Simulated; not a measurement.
A worked fit of the energy against the cutoff, with one run withheld: LiH (I4mm, 2 atoms in the cell)

```
CELL_PARAMETERS angstrom
      0.00000     2.05020     2.05020
      2.05020     0.00000     2.05020
      2.05020     2.05020     0.00000
ATOMIC_POSITIONS crystal
  Li 0.01219 0.01219 0.98781
  H  0.50000 0.50000 0.50000
```

Level of theory: PBE (plane waves, PAW).

Base settings: basis.ecutwfc = 420 eV; kpoints.mp_grid.grid = 10 10 10; hamiltonian.xc = pbe; hamiltonian.pseudopotentials = {kind: paw} (the program's default PAW files); scf.occupations.method = fermi_dirac; scf.occupations.width = 0.05 eV.

The last step of the ladder, which sets the zero, is basis.ecutwfc = 1010 eV.

The starting cell has typed, rounded lattice constants, without a prior relaxation at this level. Its lattice was rescaled by up to half a per cent. One atom was moved a little off its site on purpose.

An empirical form for the window shown: the miss falls exponentially with the largest wave vector, which goes as √cutoff: ln(ΔF) = a + b·√cutoff.

| basis.ecutwfc | √cutoff (√eV) | F less the last step's (meV/atom) | ln of it |
|---|---|---|---|
| 190 eV | 13.784 | 265.43 | 5.581 |
| 210 eV | 14.491 | 146.04 | 4.984 |
| 230 eV | 15.166 | 82.26 | 4.410 |
| 250 eV | 15.811 | ? | ? |
| 295 eV | 17.176 | 13.78 | 2.623 |

**Question.** Fit the line to the 4 rows given and predict the withheld one.

**Answer.** Means: x̄ = 15.154, ȳ = 4.3995. Σ(x − x̄)(y − ȳ) = -5.598 and Σ(x − x̄)² = 6.405, so b = -0.8740 and a = ȳ − b·x̄ = 17.644; ΔF halves for each 0.79 in √cutoff. The largest residual of the fitted rows is 0.021. At x = 15.811 the line gives 3.825, that is 45.8 meV/atom. The run gave 46.05 meV/atom, a miss of 0.25 meV/atom (1 %). The table is a window of a longer ladder. The rows were chosen because the form fits them, the withheld one included, so this shows the method and is no test of the form.

Left out of this page: 10 runs of the series outside the window shown, repeating another row's setting, or not comparable.

Keys are those of the program.
